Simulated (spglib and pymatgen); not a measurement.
```cif
data_SmTl
_chemical_formula_sum 'Sm1 Tl1'
_space_group_name_H-M_alt 'Pm-3m'
_space_group_IT_number 221
_space_group_name_Hall '-P 4 2 3'
_cell_length_a 3.86980
_cell_length_b 3.86980
_cell_length_c 3.86980
_cell_angle_alpha 90.000
_cell_angle_beta 90.000
_cell_angle_gamma 90.000
loop_
_atom_site_label
_atom_site_type_symbol
_atom_site_symmetry_multiplicity
_atom_site_Wyckoff_symbol
_atom_site_fract_x
_atom_site_fract_y
_atom_site_fract_z
_atom_site_occupancy
Sm1 Sm 1 a 0.00000 0.00000 0.00000 1
Tl1 Tl 1 b 0.50000 0.50000 0.50000 1
```

Task: Decompose the zone-centre vibrations into irreducible representations and say which are IR or Raman active.

Result: Point group m-3m, 2 atoms in the primitive cell, 6 modes. Γ = 2T1u. Acoustic: T1u. IR active: T1u. Raman active: none. Silent: none. (Labels as in phonopy's character tables, standard setting.)

Coordinates from mp-11568 of the Materials Project (computed, not measured). By spglib and pymatgen, symprec 0.01 Å.
